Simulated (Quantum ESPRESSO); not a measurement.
K3BiCl6, space group Fm-3m (No. 225):

```xyz
10
Lattice="0.0000 5.6205 5.6205 5.6205 0.0000 5.6205 5.6205 5.6205 0.0000" Properties=species:S:1:pos:R:3 pbc="T T T"
K      8.4307     8.4307     8.4307
K      2.8102     2.8102     2.8102
K      5.6205     5.6205     5.6205
Bi     0.0000     0.0000     0.0000
Cl     2.6886     5.6205     5.6205
Cl     8.5524     5.6205     5.6205
Cl     5.6205     2.6886     5.6205
Cl     5.6205     8.5524     5.6205
Cl     5.6205     5.6205     2.6886
Cl     5.6205     5.6205     8.5524
```
Geometry: a computed entry of the Materials Project; it was not checked against measured cells. It is K3BiCl6 in Fm-3m; whether this form has been observed was not checked. Stability against distortions was not tested.

```json
[
 {"site": "K1", "Wyckoff letter": "c", "site symmetry": "-43m"},
 {"site": "K2", "Wyckoff letter": "b", "site symmetry": "m-3m"},
 {"site": "Bi", "Wyckoff letter": "a", "site symmetry": "m-3m"},
 {"site": "Cl", "Wyckoff letter": "e", "site symmetry": "4mm"}
]
```

Cores are frozen. Against all-electron runs on small test molecules, this scheme's |Vzz| missed by −3 to −9 % on Cl.

### Question
Where does symmetry force the field gradient to vanish or to be axial, and what does PBE PAW (JTH datasets; density from pw.x of a modified build of Quantum ESPRESSO, gradients reconstructed from it by a script) give?

### Answer
| site | by symmetry | Vzz (a.u.) | η_Q |
|---|---|---|---|
| K1 | vanishes (cubic site) | 0 | – |
| K2 | vanishes (cubic site) | 0 | – |
| Bi | vanishes (cubic site) | 0 | – |
| Cl | axial, η = 0 (an axis of order 3 or more) | 0.803 | 0.00 |
